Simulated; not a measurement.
Bond length: PBE against PBE0 for 6 species with Al–Cl bonds (Å; each level at its own relaxed geometries; where no basis is named, def2-TZVP; DFT functionals carry a dispersion term only where D3 is named).

```json
[
 {"species": "AlCl(OH)2, singlet", "quantity": "mean Al–Cl bond", "PBE": "2.098", "PBE0": "2.083", "PBE − PBE0": "+0.015"},
 {"species": "AlCl2(OH), singlet", "quantity": "mean Al–Cl bond", "PBE": "2.091", "PBE0": "2.076", "PBE − PBE0": "+0.015"},
 {"species": "AlCl3, singlet", "quantity": "mean Al–Cl bond", "PBE": "2.085", "PBE0": "2.070", "PBE − PBE0": "+0.015"},
 {"species": "AlCl(CH3)2, singlet", "quantity": "mean Al–Cl bond", "PBE": "2.131", "PBE0": "2.116", "PBE − PBE0": "+0.015"},
 {"species": "[Al(Me)Cl]+ (SMILES [CH3][Al+][Cl]), singlet", "quantity": "mean Al–Cl bond", "PBE": "2.027", "PBE0": "2.010", "PBE − PBE0": "+0.016"},
 {"species": "Al2(mu-Cl)2H4, singlet", "quantity": "mean Al–Cl bond", "PBE": "2.320", "PBE0": "2.301", "PBE − PBE0": "+0.019"}
]
```

Over these rows PBE lies above PBE0 in 6 and below it in 0. Mean signed difference +0.016 Å (median +0.015), mean absolute 0.016 Å. Range: +0.015 (AlCl(OH)2, singlet) to +0.019 (Al2(mu-Cl)2H4, singlet); nearest: AlCl(OH)2, singlet; AlCl2(OH), singlet; AlCl3, singlet; AlCl(CH3)2, singlet.

PBE0 is itself an approximate functional, so these are differences between two approximations. How the rows were picked: each rests on the lowest structure that PBE0 found for a species, here main-group singlets alone whose bonds of this kind lie within 0.06 Å of each other, and only if it has the bonds drawn (isomer and cluster sets apart). 6 such values of this class stand on points that pass the checks (modes over 15 cm⁻¹, clear bonding, no singlet with degenerate open orbitals and, where defined, T1 under 0.022 for singlets or 0.03 for open shells and <S²> within 0.1 of the pure value); species with a large T1 in CCSD(T) are not taken. For 6 of them PBE reaches like points (same bonds, angles within 12°, torsions within 30°, angle sums at three-coordinate atoms within 8°) that pass too. All of them are shown. Differences are taken before rounding.
